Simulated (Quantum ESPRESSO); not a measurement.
## Cost against accuracy: K_POINTS for Ba2ZrS4 (I4/mmm, 7 atoms in the cell)

Cell: a = 8.6888 Å, b = 8.6888 Å, c = 8.6888 Å, α = 146.63°, β = 146.63°, γ = 47.91°.

Method of the run: PBEsol, PseudoDojo standard norm-conserving (PBESOL) pseudopotentials (plane waves; Quantum ESPRESSO).

Base settings: ecutwfc = 70 Ry; occupations = smearing; smearing = gaussian; degauss = 0.000734986 Ry; potentials = {Ba: Ba.upf, Zr: Zr.upf, S: S.upf}; K_POINTS = automatic 4 4 4 0 0 0; conv_thr = 1e-10 Ry.

Misses are taken against the tightest run, automatic 5 5 5 0 0 0, which need not be fully converged itself. The energy is the free energy per atom.

The count of work is k-points × plane waves × bands × iterations; it is no time, and leaves out set-up, grids and terms that scale otherwise. Core times come from one kind of shared machine and are given to one figure; runs under 30 s give none.

The starting cell comes from a database of computed structures (which also holds hypothetical and non-ambient phases and stackings), without a prior relaxation at this level.

The runs (K_POINTS): automatic 1 1 1 0 0 0 | automatic 2 2 2 0 0 0 | automatic 3 3 3 0 0 0 | automatic 4 4 4 0 0 0 | automatic 5 5 5 0 0 0.

Problem. Which is the coarsest setting among those run that, with all tighter ones, holds the energy within 20 meV/atom of the reference, and what does it save?

Solution. automatic 3 3 3 0 0 0, off by 12 meV/atom; it needs 0.31 of the reference's count of work and about 0.2 of the reference's time.

Problem. Which is the coarsest setting among those run that, with all tighter ones, holds the energy within 5 meV/atom of the reference, and what does it save?

Solution. automatic 4 4 4 0 0 0, off by 2.2 meV/atom; its saving against the reference is no more than about a factor of 2 in the count of work.

Problem. For at most 0.5 times the reference's count of work, which run misses the energy least?

Solution. automatic 3 3 3 0 0 0, with a miss of 12 meV/atom at a count of 0.31.

Problem. What does the step from automatic 3 3 3 0 0 0 to automatic 4 4 4 0 0 0 buy?

Solution. It takes the miss in the energy from 12 to 2.2 meV/atom, for 2.3 times the count of work and roughly 10 times the time.

| K_POINTS | energy less reference (meV/atom) | pressure less reference (GPa) | largest difference in the force on any atom (eV/Å) | count of work / reference | core time / reference (rough) |
|---|---|---|---|---|---|
| automatic 1 1 1 0 0 0 | 1376.58 | 8.86 | 1.960 | 0.33 | 0.5 |
| automatic 2 2 2 0 0 0 | 70.88 | 0.70 | 0.106 | 0.24 | 0.2 |
| automatic 3 3 3 0 0 0 | 11.56 | 0.13 | 0.020 | 0.31 | 0.2 |
| automatic 4 4 4 0 0 0 | 2.25 | 0.03 | 0.006 | 0.72 | 2 |
| automatic 5 5 5 0 0 0 | 0.00 | 0.00 | 0.000 | 1.0 | 1 |
